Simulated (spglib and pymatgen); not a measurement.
**TaTe$_{4}$ in P4/mcc**

Space group P4/mcc (No. 124); a = 6.6309 Å, b = 6.6309 Å, c = 6.9303 Å, α = 90.00°, β = 90.00°, γ = 90.00°

```tsv
atom	site	symmetry	x	y	z
Ta	2a	422	0.0000	0.0000	0.2500
Te	8m	m..	0.3209	0.1379	0.0000
```

All Ta atoms are moved by 0.15 Å along [110], the rest is kept.

**Question.** Give the symmetry of the changed crystal and its independent sites.

**Answer.** Orthorhombic, point group mm2 (order 4, from 16), Pearson symbol oS20. Geometry alone; nothing is said of energy. Sites in one of the equivalent settings:

Space group Ama2 (No. 40); a = 6.9303 Å, b = c = 9.3776 Å, α = β = γ = 90.00°

| atom | site | symmetry | x | y | z |
|---|---|---|---|---|---|
| Ta | 4a | ..2 | 0.0000 | 0.0000 | 0.0160 |
| Te | 4b | m.. | 0.7500 | 0.0915 | 0.2294 |
| Te | 4b | m.. | 0.2500 | 0.0915 | 0.7706 |
| Te | 4b | m.. | 0.2500 | 0.2294 | 0.0915 |
| Te | 4b | m.. | 0.2500 | 0.2706 | 0.4085 |

Coordinates from mp-22817 of the Materials Project (computed, not measured). Worked out with spglib and pymatgen to 0.01 Å.
